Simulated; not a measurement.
**Decaying states in the gap of Na2P2C**

Wanted: the relaxed cell of Na2P2C, its band edges and its decay constants. It is built by putting Na for Li, P for N in the Li2CN2 structure of space group I4/mmm, with the volume rescaled by atomic radii. The parent structure comes from the Materials Project.

Program: an electronic-structure code. Level of theory: PBE DFT, plane waves, PAW files, in the first sound run; inputs show where later runs differ. Results are calculated unless marked as measured.

Report form: the programs' logs are mostly left out.

The structure was built from a prototype and need not be the compound's stable phase.

## Step 1: Set-up

The structure is tetragonal, space group I4/mmm (No. 139). Conventional cell: a = 4.281 Å, b = 4.281 Å, c = 10.249 Å, α = 90.00°, β = 90.00°, γ = 90.00°. Nearest to Na lie 4 P at 2.41 Å. C has 2 P at 1.45 Å nearest. P has 1 C at 1.45 Å and 4 Na at 2.41 Å nearest. It derives from Li2CN2. Na for Li, P for N in the Li2CN2 structure of space group I4/mmm. Farther neighbours are not listed.

## Step 2: Cell and atoms at rest

The substituted atoms don't fit the parent's cell, so cell and atoms relax together. A small smearing keeps the run stable in case the gap closes on the way.

The input, input.yaml:

```yaml
crystal:
  lattice:
    - [-2.1405928196, 2.1405928196, 5.1244524502]
    - [2.1405928196, -2.1405928196, 5.1244524502]
    - [2.1405928196, 2.1405928196, -5.1244524502]
  atoms:
    - { symbol: Na, position: [0.25, 0.75, 0.5] }
    - { symbol: Na, position: [0.75, 0.25, 0.5] }
    - { symbol: C, position: [0.0, 0.0, 0.0] }
    - { symbol: P, position: [0.14128395, 0.14128395, 0.0] }
    - { symbol: P, position: [0.85871605, 0.85871605, 0.0] }
kpoints:
  mp_grid: { grid: [8, 8, 8] }
scf:
  occupations: { method: gaussian, width: 0.03 }
hamiltonian:
  xc: pbe
output:
  forces: true
  stress: true
relax:
  f_tol: 0.02
  max_steps: 60
  cell: {}
```

Command:

```
$ dft run input.yaml --threads 2 --pin off --max-ram 4096MiB --backend cpu --events-out ev --progress --plain --runs-dir out
```

Elapsed: 54 s, on 2 threads of Arm Neoverse V2, shared host; peak memory 0.51 GiB; 1.8 min of CPU time.

The steps of the relaxation:

```csv
step,energy less that of the first step (eV),largest force component (eV/Å),pressure (GPa),volume (Å³)
1,0.0000,10.0207,42.98,93.92
2,-2.9897,4.0810,20.99,108.49
3,-4.2904,1.0563,9.50,122.40
4,-4.8131,0.0328,3.51,135.60
5,-4.9775,0.1799,0.32,146.31
6,-4.9886,0.0596,-0.21,148.55
7,-4.9898,0.0007,-0.11,148.14
8,-4.9904,0.0338,-0.03,147.45
9,-4.9905,0.0010,0.00,147.43
10*,-5.2496,0.0246,1.91,147.43
11,-5.3566,0.0445,0.93,153.55
12,-5.3988,0.2391,0.26,158.11
13,-5.4004,0.0515,-0.03,158.74
14,-5.4016,0.0123,-0.03,157.72
15,-5.4023,0.0147,0.01,156.72
16*,-5.4134,0.0132,0.08,156.72
17,-5.4144,0.0421,0.04,156.26
18,-5.4145,0.0027,0.00,156.20
19*,-5.4145,0.0026,0.00,156.20
```

Relaxation steps marked * repeat the geometry before them on a plane-wave basis chosen anew for their cell, so energy and pressure can jump there.

The run keeps the 16 symmetry operations that it works with, so distortions that break them were not tested.

```csv
cell as run,before,after,change
a (Å),5.952,6.297,+5.8 %
b (Å),5.952,6.297,+5.8 %
c (Å),5.952,6.297,+5.8 %
α (°),137.84,126.45,-8.3 %
β (°),137.84,126.45,-8.3 %
γ (°),61.14,79.15,+29.4 %
volume (Å³/atom),18.78,31.24,+66.3 %
```

The atoms that moved most (Å, as changes of fractional coordinates times the final cell):

```csv
atom,dx,dy,dz,length
P4,0.000,0.000,0.284,0.284
P5,0.000,0.000,-0.284,0.284
```

Final coordinates:

```cif
data_structure
_symmetry_space_group_name_H-M 'P 1'
_symmetry_Int_Tables_number 1
_cell_length_a 6.2966
_cell_length_b 6.2966
_cell_length_c 6.2966
_cell_angle_alpha 126.451
_cell_angle_beta 126.451
_cell_angle_gamma 79.147
_cell_volume 156.20
loop_
_atom_site_label
_atom_site_type_symbol
_atom_site_fract_x
_atom_site_fract_y
_atom_site_fract_z
_atom_site_occupancy
Na1 Na 0.25000 0.75000 0.50000 1
Na2 Na 0.75000 0.25000 0.50000 1
C3 C 0.00000 0.00000 0.00000 1
P4 P 0.17055 0.17055 0.00000 1
P5 P 0.82945 0.82945 0.00000 1
```

Numbers from this step:

```
free energy  : -4735.0809 eV
Fermi energy : 1.960 eV
pressure     : 0.002591 GPa
```

The largest force component on a free atom ends at 0.0026 eV/Å.

## Step 3: Band edges

The energy window and the wavevectors of the next steps follow from the band edges, so these are searched first, off the mesh as well.

The input, input.yaml:

```yaml
crystal:
  lattice:
    - [-2.8364791183, 2.8364791183, 4.8534629683]
    - [2.8364791183, -2.8364791183, 4.8534629683]
    - [2.8364791183, 2.8364791183, -4.8534629683]
  atoms:
    - { symbol: Na, position: [0.25, 0.75, 0.5] }
    - { symbol: Na, position: [0.75, 0.25, 0.5] }
    - { symbol: C, position: [0.0, 0.0, 0.0] }
    - { symbol: P, position: [0.1705546993, 0.1705546993, 0.0] }
    - { symbol: P, position: [0.8294453007, 0.8294453007, 0.0] }
kpoints:
  mp_grid: { grid: [8, 8, 8] }
  band_path: { path: [VBM, CBM], npoints: 30 }
scf:
  occupations: { method: fixed }
hamiltonian:
  xc: pbe
output:
  eigenvalues: true
  write_potential: true
  write_density: true
  volumetric_format: npy
  elf: true
```

Run time: 6.8 s. Hardware: 2 threads; peak memory 0.46 GiB; 13 s of CPU time.

This step gave:

```yaml
fermi_energy: 1.388 eV
gap_on_the_k_mesh: 1.144 eV
gap_on_path: 1.144 eV, by band count; negative where bands overlap
direct_gap_on_path: 1.144 eV
edge_places_on_path: 0, 0 1/A along the path
```

Levels at VBM (eV): -5.68, -3.72, -3.62, -3.16, -1.78, 0.00, 1.14, 3.09, 3.31, 5.08, 5.56.

ELF in the ab plane of the cell as run, not the conventional one, at fractional z = 0.000, with atoms of C and P within 0.2 Å of it. It is the smooth field of the valence electrons, not physical close to the nuclei.

Ten even steps from '0' (0.00) to '9' (0.90), each cell a mean:
```
36876662137997798
87653331048993279
87531110038981027
75310000026994137
75200000014799899
85200000002479999
53100000000246887
11000000000012343
11111000000000001
56664200000000012
89997520000000136
99999752000000136
87558974100000136
74005996100001357
97105996101223568
89747996113555776
28978985115877883
```
Columns run along a (6.3 Å), rows up along b (6.3 Å). Atoms in or near the plane, at fractional coordinates: C at (0.00, 0.00), P at (0.17, 0.17), P at (0.83, 0.83).

Valence density in the ab plane of the cell as run, not the conventional one, at fractional z = 0.000, with atoms of C and P within 0.2 Å of it. It is the smooth field of the valence electrons, not physical close to the nuclei.

Ten even steps from '_' (0.0 e/Å³) to '@' (1.9 e/Å³), each cell a mean:
```
%%**--..______________..::--==**@@
++--..________________..--::::++**
::..__________________..--..__::==
..____________________..::::..::--
..______________________..::----::
__________________________........
__________________________________
__________________________________
__________________________________
__________________________________
__......__________________________
..::::::..________________________
::--::::::..______________________
::--..__::::..__________________..
==++::..::::..________________..--
%%##++----::..______________..--**
@@%%==::::..____________....::++%%
```
Columns run along a (6.3 Å), rows up along b (6.3 Å). Atoms in or near the plane, at fractional coordinates: C at (0.00, 0.00), P at (0.17, 0.17), P at (0.83, 0.83).

Electrostatic potential energy in the ab plane of the cell as run, not the conventional one, at fractional z = 0.000, with atoms of C and P within 0.2 Å of it. With pseudopotentials it is smooth inside the atoms' cores, unlike the true potential.

Values in eV, 9 rows by 16 columns, each cell a mean:
```
-41 -21   0   4   5   5   5   5   5   4   2  -9 -32 -37 -26 -31
 -1   3   5   5   6   5   5   5   5   4   1 -16 -55 -65 -58 -20
  3   5   5   5   5   5   5   5   5   5   4   0 -11 -24 -21  -5
  5   5   5   5   5   5   5   5   5   5   5   5   4   3   3   4
  5   5   5   5   5   5   5   5   5   5   5   5   5   5   5   5
  4   2   1   2   4   5   5   5   5   5   5   5   5   5   5   5
 -3 -24 -41 -35 -12   1   4   5   5   5   5   5   5   6   5   4
 -9 -37 -62 -64 -39  -5   3   5   5   5   5   5   5   5   2  -3
-53 -28 -18 -21 -10   0   4   5   5   5   5   4   2   1 -11 -49
```
Columns run along a (6.3 Å; values clipped at the 3rd and 97th percentile), rows up along b (6.3 Å). Atoms in or near the plane, at fractional coordinates: C at (0.00, 0.00), P at (0.17, 0.17), P at (0.83, 0.83).

The searched edges give 1.14 eV, as on the mesh.

## Step 4: Complex bands, plane (110)

This step: PBE DFT, plane waves, PAW files; complex bands by layer matching along the plane's normal.

The same crystal is laid in a cell whose first two vectors span the (110) plane (indices of the standard conventional cell, whose axes can be ordered otherwise than in the bulk input). At fixed energy and wavevector in the plane the solver finds all kz, real and complex. A few wavevectors are listed, (0, 0) and (-0.5, -0.5) in units of the plane's reciprocal vectors; the slowest state needn't be among them.

The input, input.yaml:

```yaml
crystal:
  lattice:
    - [6.29661261, 0.0, 0.0]
    - [1.185538268, 6.183997847, 0.0]
    - [2.555537171, -3.091998924, 4.011387238]
  atoms:
    - { symbol: Na, position: [0.75, 0.75, 0.5] }
    - { symbol: Na, position: [0.25, 0.25, 0.5] }
    - { symbol: C, position: [0.0, 0.0, 0.0] }
    - { symbol: P, position: [0.1705546993, 0.1705546993, 0.0] }
    - { symbol: P, position: [0.8294453007, 0.8294453007, 0.0] }
kpoints:
  mp_grid: { grid: [6, 6, 6] }
scf:
  occupations: { method: fixed }
hamiltonian:
  xc: pbe
output:
  eigenvalues: true
  transmission:
    leads: [[0, 0]]
    kpoints: [[0.0, 0.0], [-0.5, -0.5]]
    e_range: [-1.0, 2.14]
    de: 0.08
```

Wall time 54 s (2 threads); peak memory 0.87 GiB.

Numbers from this step:

* level to which the leads are filled: 0.5718 eV from the Fermi level
* decay constant at the filling level, zone centre: 0.3160 Å⁻¹
* decay constant at the filling level, slowest listed point: 0.257 Å⁻¹

K parallel (0, 0); values up to 1.5 1/Å, a degenerate pair printed once or twice; energies at which all values exceed this have no row. Im kz of the slowest decaying states against energy, zero at the highest filled level on the SCF mesh:

```csv
energy (eV),decay 1 (Å⁻¹),decay 2 (Å⁻¹),decay 3 (Å⁻¹),decay 4 (Å⁻¹)
-1.00,0.258,0.667,0.686,1.06
-0.84,0.325,0.664,0.672,1.05
-0.68,0.370,0.657,0.660,1.04
-0.52,0.404,0.640,0.653,1.03
-0.36,0.429,0.623,0.645,1.02
-0.20,0.449,0.605,0.636,1.01
-0.04,0.465,0.585,0.625,1.000
0.12,0.152,0.477,0.564,0.613
0.28,0.226,0.486,0.540,0.600
0.44,0.277,0.493,0.514,0.585
0.60,0.316,0.485,0.498,0.569
0.68,0.333,0.469,0.500,0.560
0.84,0.335,0.362,0.502,0.526
1.00,0.222,0.386,0.503,0.521
1.16,0.407,0.499,0.502,0.539
1.32,0.425,0.474,0.500,0.535
1.48,0.441,0.447,0.497,0.528
1.64,0.416,0.454,0.492,0.517
1.80,0.381,0.465,0.486,0.503
1.96,0.338,0.475,0.479,0.487
2.12,0.278,0.468,0.471,0.483
```

K parallel (0, 0). The Re kz of states that move upwards, channel 1 by energy, zero at the highest filled level on the SCF mesh:

```csv
energy (eV),"Re kz of states that move upwards, channel 1 (Å⁻¹)"
-1.00,0.213
-0.92,0.254
-0.76,0.326
-0.68,0.360
-0.60,0.394
-0.44,0.462
-0.36,0.497
-0.28,0.535
-0.12,0.625
-0.04,0.693
0.04,-
0.20,-
0.28,-
0.36,-
0.52,-
0.60,-
0.76,-
0.84,-
0.92,-
1.08,-
1.16,-0.707
1.24,-0.604
1.40,-0.493
1.48,-0.450
1.56,-0.412
1.72,-0.341
1.80,-0.307
1.88,-0.272
2.04,-0.193
2.12,-0.136
```

K parallel (-0.5, -0.5); values up to 1.5 1/Å, a degenerate pair printed once or twice; energies at which all values exceed this have no row. Im kz of the slowest decaying states against energy, zero at the highest filled level on the SCF mesh:

```csv
energy (eV),decay 1 (Å⁻¹),decay 2 (Å⁻¹),decay 3 (Å⁻¹),decay 4 (Å⁻¹)
-1.00,0.642,0.745,0.847,1.13
-0.84,0.631,0.757,0.840,1.08
-0.76,0.625,0.762,0.837,1.05
-0.60,0.612,0.776,0.829,0.992
-0.52,0.604,0.783,0.825,0.955
-0.36,0.589,0.800,0.817,0.862
-0.28,0.581,0.799,0.810,0.813
-0.12,0.564,0.573,0.804,0.837
-0.04,0.111,0.554,0.799,0.855
0.12,0.138,0.535,0.711,0.790
0.28,0.190,0.513,0.780,0.843
0.36,0.211,0.501,0.775,0.809
0.52,0.243,0.476,0.730,0.765
0.60,0.257,0.463,0.684,0.759
0.76,0.280,0.434,0.575,0.748
0.84,0.291,0.418,0.511,0.743
1.00,0.308,0.349,0.383,0.731
1.16,0.323,0.342,0.719,0.995
1.24,0.319,0.329,0.713,0.997
1.40,0.264,0.341,0.701,1.00
1.48,0.229,0.345,0.695,1.00
1.64,0.0664,0.144,0.353,0.682
1.72,0.127,0.157,0.357,0.675
1.88,0.0874,0.201,0.362,0.662
1.96,0.219,0.365,0.656,0.999
2.12,0.239,0.368,0.643,0.982
```

K parallel (-0.5, -0.5). Table of Re kz of states that move upwards by energy, zero at the highest filled level on the SCF mesh:

```csv
energy (eV),channel 1 (Å⁻¹),channel 2 (Å⁻¹)
-1.00,-0.412,-
-0.84,-0.364,-
-0.68,-0.316,-
-0.52,-0.267,-
-0.44,-0.240,-
-0.28,-0.181,-
-0.12,-0.103,-
-0.04,-0.0156,-
0.04,-,-
0.20,-,-
0.36,-,-
0.52,-,-
0.60,-,-
0.76,-,-
0.92,-,-
1.08,-,-
1.24,-0.496,-
1.40,-0.311,-
1.56,-0.158,-
1.64,-0.0396,-
1.80,0.246,-
1.96,0.0668,0.333
2.12,0.182,0.399
```

At the listed wavevectors the last open channel is at -0.04 eV and the next at +1.16 eV on the grid. At +0.60 eV, the grid energy nearest the filling level (the middle of the gap on the SCF mesh), the slowest state at the listed wavevectors decays with κ = 0.257 Å⁻¹, its amplitude falling by e over 3.9 Å. Through 1 nm of this crystal that state's transmission falls by exp(−2 × 0.257 Å⁻¹ × 10 Å) = 0.0059.

## Step 5: Decay over the two-dimensional zone

The listed points could miss the slowest state, so one energy near mid-gap is solved on a mesh of 12×12.

input.yaml: that of step 4 with these lines changed.

```diff
@@ -19,6 +19,2 @@
   eigenvalues: true
-  transmission:
-    leads: [[0, 0]]
-    kpoints: [[0.0, 0.0], [-0.5, -0.5]]
-    e_range: [-1.0, 2.14]
-    de: 0.08
+  transmission: { leads: [[0, 0]], kmesh: [12, 12], e_range: [0.57, 0.58], de: 0.05 }
```

The job ended after 1.9 min (2 threads; peak memory 0.98 GiB; 3.7 min of CPU time).

Numbers from this step:

```
least decay constant on the mesh : 0.252 Å⁻¹
```

Slowest decay constant (1/Å; 0 where a channel is open) over k1 and k2. At 0.5700 eV from the Fermi level.

Ten even steps from '0' (0.252) to '9' (0.423):
```
101776666794
510387667789
773157677777
678529767776
667793876766
666678387666
666767839776
667776792587
777777675137
598776678301
149766667710
015766666751
```
Columns: k1 (b1) from -0.5 to 0.417; rows upwards: k2 (b2) from -0.5 to 0.417.

The least value on the mesh is 0.252 Å⁻¹ at +0.57 eV. At that energy the listed points give about 0.252 Å⁻¹ by interpolation, so the mesh holds no clearly slower state.

(Continued in part 2 of 2.)

[Logs are printed without paths, hosts, clocks, repeated set-up lines and the standing remarks that a program may print on its own settings, such as how far it seeks lower states.]

[Hosts, paths, dates, database ids (printed as entryN), source tags and the programs' standing remarks are cut or masked in the printed files.]
